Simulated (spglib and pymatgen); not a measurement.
## CuMoF6: a form to analyse

```cif
data_CuF6Mo
_chemical_formula_sum 'Cu1 Mo1 F6'
_space_group_name_H-M_alt 'P-1'
_space_group_IT_number 2
_space_group_name_Hall '-P 1'
_cell_length_a 4.91990
_cell_length_b 5.03419
_cell_length_c 5.43809
_cell_angle_alpha 63.197
_cell_angle_beta 89.098
_cell_angle_gamma 61.281
loop_
_atom_site_label
_atom_site_type_symbol
_atom_site_symmetry_multiplicity
_atom_site_Wyckoff_symbol
_atom_site_fract_x
_atom_site_fract_y
_atom_site_fract_z
_atom_site_occupancy
Cu1 Cu 1 a 0.00000 0.00000 0.00000 1
Mo1 Mo 1 f 0.50000 0.00000 0.50000 1
F1 F 2 i 0.24328 0.14925 0.75029 1
F2 F 2 i 0.41922 0.46194 0.26455 1
F3 F 2 i 0.12026 0.12914 0.26093 1
```

Problem. Compute the powder pattern for Cu Kα radiation (λ = 1.54184 Å).

Solution. Simulated powder pattern, Cu Kα, λ = 1.54184 Å (kinematic, ideal powder, no thermal factors, no anomalous dispersion; the 30 strongest lines at most, above 1 %, up to 2θ = 90°):

| 2θ (°) | d (Å) | I/Imax (%) | hkl |
|---|---|---|---|
| 23.35 | 3.809 | 100 | (010) |
| 24.33 | 3.658 | 87 | (111) |
| 24.66 | 3.611 | 83 | (-1 0 1) |
| 32.17 | 2.782 | 35 | (101) |
| 32.96 | 2.717 | 29 | (1 1 -1) |
| 33.22 | 2.697 | 32 | (012) |
| 35.43 | 2.533 | 16 | (-1 1 1) |
| 35.70 | 2.515 | 10 | (121) |
| 36.54 | 2.459 | 9.9 | (210) |
| 40.29 | 2.238 | 9.5 | (120) |
| 41.03 | 2.200 | 9.6 | (211) |
| 41.31 | 2.186 | 12 | (-1 1 2) |
| 43.40 | 2.085 | 13 | (200) |
| 43.50 | 2.080 | 13 | (022) |
| 44.24 | 2.047 | 11 | (220) |
| 47.76 | 1.905 | 15 | (020) |
| 49.86 | 1.829 | 13 | (222) |
| 50.56 | 1.805 | 12 | (-2 0 2) |
| 51.84 | 1.764 | 12 | (1 -1 1) |
| 52.74 | 1.736 | 17 | (1 2 -1) |
| 53.33 | 1.718 | 17 | (212) |
| 54.08 | 1.696 | 14 | (123) |
| 54.58 | 1.682 | 13 | (-1 1 3) |
| 54.71 | 1.678 | 13 | (2 1 -2) |
| 56.55 | 1.627 | 6.8 | (113) |
| 56.70 | 1.624 | 7.3 | (131) |
| 58.05 | 1.589 | 7.2 | (-2 1 2) |
| 63.24 | 1.470 | 12 | (032) |
| 64.89 | 1.437 | 11 | (-3 0 1) |
| 65.40 | 1.427 | 11 | (331) |

Coordinates from mp-19859 of the Materials Project (computed, not measured). Worked out with spglib and pymatgen to 0.01 Å.
